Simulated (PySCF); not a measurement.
Gas-phase reaction: BH + 2 F2 + BF2OH = BF3.H2O + BF3

Energies from PySCF, thermal terms from the rigid-rotor harmonic-oscillator model, ideal gas at 1 bar. † marks an energy on the PBE0/def2-TZVP geometry and frequencies. MP2 and CCSD(T) freeze the core. All species are closed-shell singlets. B3LYP is the form with VWN-RPA correlation. Adducts (BF3.H2O) have no counterpoise correction, and HF, PBE, BLYP, B3LYP and PBE0 lack dispersion. BF2OH, BF3.H2O: computed as isolated molecules; such fragments, hydroxides, amides, oligomers or adducts are transient or little studied in the gas. MP2 isn't extrapolated to the basis-set limit; its ΔH°(298 K) is -1992.7 kJ in def2-SVP and -1972.2 kJ in def2-TZVPP. CCSD(T) isn't extrapolated to the basis-set limit; its ΔH°(298 K) is -1891.5 kJ in def2-SVP and -1877.6 kJ in def2-TZVPP. The harmonic model lacks anharmonicity and excited electronic states, which grow with temperature; levels with a mode under 35 cm⁻¹ are left out. Internal rotation in BF2OH, BF3.H2O is treated as a harmonic vibration of one conformer, which makes the entropy rough.

ΔH° and ΔS° at 298 K: B3LYP/def2-TZVP† -1866 kJ, -273 J/K; BLYP/def2-TZVP† -1793 kJ, -273 J/K; CCSD(T)/def2-SVP† -1892 kJ, -273 J/K; CCSD(T)/def2-TZVPP† -1878 kJ, -273 J/K; M06-2X/def2-TZVP† -1952 kJ, -273 J/K; MP2/def2-SVP† -1993 kJ, -273 J/K.

### Question
With the heat capacities included, give log10 K (1 bar) at 800, 1200, 1400, 1600, 2500 K from B3LYP/def2-TZVP†, BLYP/def2-TZVP†, CCSD(T)/def2-SVP†, CCSD(T)/def2-TZVPP†, M06-2X/def2-TZVP†, MP2/def2-SVP†.

### Answer
```
T (K)  B3LYP/def2-TZVP†  BLYP/def2-TZVP†  CCSD(T)/def2-SVP†  CCSD(T)/def2-TZVPP†  M06-2X/def2-TZVP†  MP2/def2-SVP†
-----  ----------------  ---------------  -----------------  -------------------  -----------------  -------------
800               107.6            102.8              109.3                108.3              113.2          115.9
1200               67.1             63.9               68.2                 67.6               70.8           72.6
1400               55.5             52.8               56.5                 55.9               58.7           60.2
1600               46.9             44.5               47.7                 47.2               49.7           51.0
2500               25.2             23.6               25.7                 25.4               27.0           27.8
```
